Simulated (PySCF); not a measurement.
Al(AsH2)(Me)(OH) (CH6AlAsO), SMILES [OH][Al]([CH3])[AsH2].

Coordinates come from a PBE0-D3(BJ)/def2-SVP optimisation. The structure was generated by enumeration; whether it is a known compound was not checked. One conformer was computed; it need not be the lowest.

Calculation: TDDFT-B3LYP/def2-SVPD (PySCF 2.14.0).

Vertical excitations. Gas-phase values at a fixed geometry.

Computed lowest excited states:
| state | energy (eV) | λ (nm) | f | main pairs |
|---|---|---|---|---|
| S1 | 5.10 | 243 | 0.005 | HOMO→LUMO+1 53 %, HOMO→LUMO 45 % |
| S2 | 5.34 | 232 | 0.148 | HOMO→LUMO 53 %, HOMO→LUMO+1 40 % |
| S3 | 5.83 | 213 | 0.024 | HOMO→LUMO+2 95 % |
| S4 | 6.41 | 193 | 0.018 | HOMO→LUMO+3 80 %, HOMO−1→LUMO+1 16 % |
| S5 | 6.43 | 193 | 0.025 | HOMO−1→LUMO 40 %, HOMO−1→LUMO+1 38 %, HOMO→LUMO+4 10 %, HOMO→LUMO+3 8 % |
| S6 | 6.56 | 189 | 0.029 | HOMO−1→LUMO 56 %, HOMO−1→LUMO+1 33 % |
| S7 | 6.93 | 179 | 0.131 | HOMO→LUMO+4 54 %, HOMO→LUMO+5 24 % |
| S8 | 7.01 | 177 | 0.057 | HOMO→LUMO+5 68 %, HOMO→LUMO+4 12 % |
| S9 | 7.08 | 175 | 0.038 | HOMO−2→LUMO+1 78 % |
| S10 | 7.12 | 174 | 0.047 | HOMO−2→LUMO 74 % |
| T1 | 4.60 | 269 | 0 | HOMO→LUMO+1 96 % |
| T2 | 4.90 | 253 | 0 | HOMO→LUMO 95 % |
| T3 | 5.37 | 231 | 0 | HOMO→LUMO+2 86 % |
| T4 | 5.84 | 212 | 0 | HOMO→LUMO+3 46 %, HOMO→LUMO+4 31 %, HOMO−1→LUMO+1 8 % |
Triplets are in the Tamm–Dancoff approximation, which puts them higher than full response would, so one can lie above its singlet here.
